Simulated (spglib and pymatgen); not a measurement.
CrMoF6: a form to analyse

```
CELL_PARAMETERS angstrom
      2.51503     1.45205     4.62383
     -2.51503     1.45205     4.62383
      0.00000    -2.90411     4.62383
ATOMIC_POSITIONS crystal
  Cr 0.00000 0.00000 0.00000
  Mo 0.50000 0.50000 0.50000
  F  0.89794 0.62239 0.23909
  F  0.10206 0.37761 0.76091
  F  0.23909 0.89794 0.62239
  F  0.76091 0.10206 0.37761
  F  0.62239 0.23909 0.89794
  F  0.37761 0.76091 0.10206
```

### Question
Compute the reciprocal basis b1, b2, b3 (a_i·b_j = 2π δ_ij).

### Answer
rows in 1/Å:
```
 1.2491   0.7212   0.4530
-1.2491   0.7212   0.4530
 0.0000  -1.4424   0.4530
```

Zone volume 2.448 Å⁻³.

### Question
Reduce the Γ-centred 11×11×11 Monkhorst–Pack mesh by symmetry and time reversal: how many points are left?

### Answer
226 of 1331.

### Question
Give a standard band path and its points in this reciprocal basis.

### Answer
Several could match; the one computed here: the path of Hinuma et al. (seekpath, lattice type hR1): Γ–T, T–H_2, H_0–L, L–Γ, Γ–S_0, S_2–F, F–Γ.

| point | k1 | k2 | k3 |
|---|---|---|---|
| Γ | 0.0000 | 0.0000 | 0.0000 |
| T | 0.5000 | 0.5000 | 0.5000 |
| H_2 | 0.7676 | 0.2324 | 0.5000 |
| H_0 | 0.5000 | -0.2324 | 0.2324 |
| L | 0.5000 | 0.0000 | 0.0000 |
| S_0 | 0.3662 | -0.3662 | 0.0000 |
| S_2 | 0.6338 | 0.0000 | 0.3662 |
| F | 0.5000 | 0.0000 | 0.5000 |

Coordinates from mp-557158 of the Materials Project (computed, not measured). By spglib and pymatgen, symprec 0.01 Å.
